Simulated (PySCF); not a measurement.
Gas-phase reaction: 3 C2H2 (acetylene) + 6 CH3 = 4 C3H6 (cyclic)

Energies from PySCF, thermal terms from the rigid-rotor harmonic-oscillator model, ideal gas at 1 bar. The comparison is the NASA 1993 polynomial table, which mixes measured and estimated data. † marks an energy on the PBE0/def2-TZVP geometry and frequencies. CCSD(T) freezes the core. Open shells (unrestricted): CH3 (multiplicity 2); the rest are closed-shell singlets. CCSD(T) isn't extrapolated to the basis-set limit.

| level | ΔH°(298 K), kJ |
|---|---|
| table | -1352.8 |
| CCSD(T)/def2-TZVPP† | -1325.0 |
| PBE/def2-TZVP† | (withheld) |
| PBE0/def2-QZVP† | (withheld) |
| PBE0/def2-SVP† | -1545.2 |
| LDA/def2-TZVP† | (withheld) |

### Question
Some entries are withheld; supply them.

### Answer

- PBE/def2-TZVP†, ΔH°(298 K), kJ: -1424.6
- PBE0/def2-QZVP†, ΔH°(298 K), kJ: -1439.5
- LDA/def2-TZVP†, ΔH°(298 K), kJ: -1807.2
